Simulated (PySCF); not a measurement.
Input file for PySCF: R-BP86/6-31G* on C3H4O (SMILES C=CC=O), a point of a torsion scan.

```python
from pyscf import gto, scf, dft, mp
from pyscf.data.elements import chemcore

mol = gto.M(
    atom='''
    C     1.19460755    0.06107387   -0.07268407
    C     0.03081910   -0.42565887    0.34015427
    C    -1.24647653    0.16124321   -0.07462394
    O    -2.30928274   -0.40059418   -0.02908405
    H     1.24621516    0.94840564   -0.68389987
    H     2.13302142   -0.40262706    0.18001947
    H    -0.03205307   -1.33015478    0.92934743
    H    -1.15509951    1.18398370   -0.49287357
    ''',
    basis='6-31g*',
    cart=True,
    charge=0, spin=0, verbose=3, max_memory=1800)
mf = dft.RKS(mol, xc='b88,p86')
mf.conv_tol = 1e-8
mf.max_cycle = 100
mf.kernel()
if not mf.converged:
    mf = mf.newton().run(mf.mo_coeff, mf.mo_occ)
```

It printed:

```
converged SCF energy = -191.904426344968
```

Self-consistency was reached.

Cost: very roughly 3 core-seconds.
